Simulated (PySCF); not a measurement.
Gas-phase reaction: InCl3.NH3 + 2 N ⇌ InCl + 2 Cl + 3 NH

Computed with PySCF and rigid-rotor harmonic-oscillator thermochemistry at 1 bar. † marks an energy on the PBE0/def2-TZVP geometry and frequencies. Open shells (unrestricted): N (multiplicity 4), Cl (multiplicity 2), NH (multiplicity 3); the rest are closed-shell singlets. Spin-orbit splitting is ignored; it lowers the true energy and changes the entropy of Cl. B3LYP is the form with VWN-RPA correlation. In: scalar-relativistic def2 core potential, no spin-orbit coupling. Adducts (InCl3.NH3) have no counterpoise correction, and HF, PBE, BLYP, B3LYP and PBE0 lack dispersion. InCl3.NH3: computed as isolated molecules; such fragments, hydroxides, amides, oligomers or adducts are transient or little studied in the gas.

B3LYP/def2-TZVP† gives ΔH°(298 K) = 719 kJ.

### Question
What do BLYP/def2-TZVP†, ωB97X-V/def2-TZVP†, r2SCAN/def2-TZVP† give?

### Answer
BLYP/def2-TZVP†: 674 kJ; ωB97X-V/def2-TZVP†: 835 kJ; r2SCAN/def2-TZVP†: 821 kJ. For scale, ΔH°(298 K) is 719 kJ at this level, 835 kJ at ωB97M-V/def2-TZVP†, and runs from 674 to 960 kJ over the 16 levels computed.
